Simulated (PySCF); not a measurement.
Gas-phase reaction: 3 vinylsilane + 3 C4H10 (isobutane) → 3 Si(CH3)4 + 2 C3H6 (propylene)

Computed with PySCF and rigid-rotor harmonic-oscillator thermochemistry at 1 bar. † marks an energy on the PBE0/def2-TZVP geometry and frequencies; other levels use their own. 6-31G* has spherical d functions here. All species are closed-shell singlets. B3LYP is the form with VWN-RPA correlation.

B3LYP/6-31G* gives ΔH°(298 K) = -393 kJ.

Problem. What do ωB97M-V/def2-TZVP†, BLYP/def2-TZVP†, r2SCAN/def2-TZVP† give?

Solution. ωB97M-V/def2-TZVP†: -494 kJ; BLYP/def2-TZVP†: -431 kJ; r2SCAN/def2-TZVP†: -508 kJ. For scale, ΔH°(298 K) is -393 kJ at this level, -494 kJ at ωB97M-V/def2-TZVP†, and runs from -508 to 94 kJ over the 18 levels computed († marks an energy on the PBE0/def2-TZVP geometry).
